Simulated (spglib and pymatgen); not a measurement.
# NdTl3 in Pm-3m

Space group Pm-3m (No. 221); a = 4.795 Å, b = 4.795 Å, c = 4.795 Å, α = 90.00°, β = 90.00°, γ = 90.00°

```
atom  site  symmetry       x       y       z
----  ----  --------  ------  ------  ------
Nd      1a      m-3m  0.0000  0.0000  0.0000
Tl      3c    4/mm.m  0.0000  0.5000  0.5000
```

The cell is strained by +2 % along [100]; perpendicular directions and fractional coordinates are kept.

Question: Give the symmetry of the changed crystal and its independent sites.

Answer: Tetragonal, point group 4/mmm (order 16, from 48), Pearson symbol tP4. Geometry alone; nothing is said of energy. Sites in one of the equivalent settings:

Space group P4/mmm (No. 123); a = b = 4.7951 Å, c = 4.8910 Å, α = β = γ = 90.00°

```csv
atom,site,symmetry,x,y,z
Nd,1a,4/mmm,0.0000,0.0000,0.0000
Tl,2e,mmm.,0.0000,0.5000,0.5000
Tl,1c,4/mmm,0.5000,0.5000,0.0000
```

The structure is the DFT-relaxed one (GGA, GGA+U or r2SCAN) of Materials Project entry mp-569352. Worked out with spglib and pymatgen to 0.01 Å.
